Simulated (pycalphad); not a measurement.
Computed with pycalphad from the COST 507 light-alloy database (1999), at 1 atm. The data set is of 1999 and partly superseded. Diffusion is slow at the low end, where real alloys seldom reach equilibrium.

Question: How does the equilibrium phase assembly of Al-5.1Zr (at.%) change on cooling from 1850 K to 500 K?

Answer: 
```json
[
 {"T (K)": "1623.9", "phases above": "LIQUID", "phases below": "AL3ZR + LIQUID"},
 {"T (K)": "933.8", "phases above": "AL3ZR + LIQUID", "phases below": "AL3ZR + FCC_A1"}
]
```
Changes were sought between steps of 25 K, so a narrower field can be missed.

Database names, with the compositions (at.%) that they take in these runs: AL3ZR: Al 75 Zr 25. FCC_A1 is fcc.
